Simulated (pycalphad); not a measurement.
Computed with pycalphad from the COST 507 light-alloy database (1999), at 1 atm. The data set is of 1999 and partly superseded. Amounts are mole fractions of atoms. Diffusion is slow at the low end, where real alloys seldom reach equilibrium.

Problem. Give the equilibrium state of Al-0.26Li-0.32Cu (at.%) at 167 °C.

Solution. fcc, fraction 0.990, with 0.19 Li, 0.01 Cu at.%; ALCULI_TB, fraction 0.010, with 8.0 Li, 32.0 Cu at.%.

Problem. Give the equilibrium state of Al-0.26Li-0.32Cu (at.%) at 647 °C.

Solution. fcc, fraction 0.948, with 0.26 Li, 0.21 Cu at.%; liquid, fraction 0.052, with 0.28 Li, 2.3 Cu at.%.

Database names, with the compositions (at.%) that they take in these runs: ALCULI_TB: Al 60 Cu 32 Li 8.
